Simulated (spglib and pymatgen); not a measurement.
The cell below is in an arbitrary setting: basis, origin, orientation and order of atoms are not standard.

```cif
data_P4W12
_chemical_formula_sum 'P4 W12'
_space_group_name_H-M_alt 'P 1'
_space_group_IT_number 1
_cell_length_a 7.41402
_cell_length_b 7.41402
_cell_length_c 7.41403
_cell_angle_alpha 38.247
_cell_angle_beta 83.839
_cell_angle_gamma 96.161
loop_
_space_group_symop_operation_xyz
  'x, y, z'
loop_
_atom_site_label
_atom_site_type_symbol
_atom_site_fract_x
_atom_site_fract_y
_atom_site_fract_z
_atom_site_occupancy
P1 P 0.13512 0.30523 0.80722 1
P2 P 0.55156 0.02360 0.10719 1
P3 P 0.11678 0.00526 0.52363 1
P4 P 0.53322 0.72167 0.82556 1
W1 W 0.23325 0.43867 0.38003 1
W2 W 0.43509 0.05073 0.79025 1
W3 W 0.47513 0.15798 0.32102 1
W4 W 0.83918 0.37818 0.63919 1
W5 W 0.64664 0.65471 0.18014 1
W6 W 0.48333 0.51906 0.66982 1
W7 W 0.19321 0.86786 0.31282 1
W8 W 0.82303 0.57807 0.85269 1
W9 W 0.84531 0.98829 0.24063 1
W10 W 0.82916 0.18564 0.45667 1
W11 W 0.02170 0.83723 0.98760 1
W12 W 0.18501 0.51086 0.95994 1
```

Reduce this cell to its standard setting and name the space group.

Tetragonal, point group -4, Pearson symbol tI32; the primitive cell holds 16 atoms. Sites, in one of the equivalent choices of origin:

Space group I-4 (No. 82); a = b = 9.906 Å, c = 4.858 Å, α = β = γ = 90.00°

| atom | site | symmetry | x | y | z |
|---|---|---|---|---|---|
| P | 8g | 1 | 0.7082 | 0.0092 | 0.0005 |
| W | 8g | 1 | 0.0963 | 0.0913 | 0.7320 |
| W | 8g | 1 | 0.1451 | 0.5041 | 0.0010 |
| W | 8g | 1 | 0.2051 | 0.1940 | 0.2308 |

Structure: Materials Project mp-1106195, relaxed with DFT. Analysis: spglib and pymatgen, 0.01 Å.
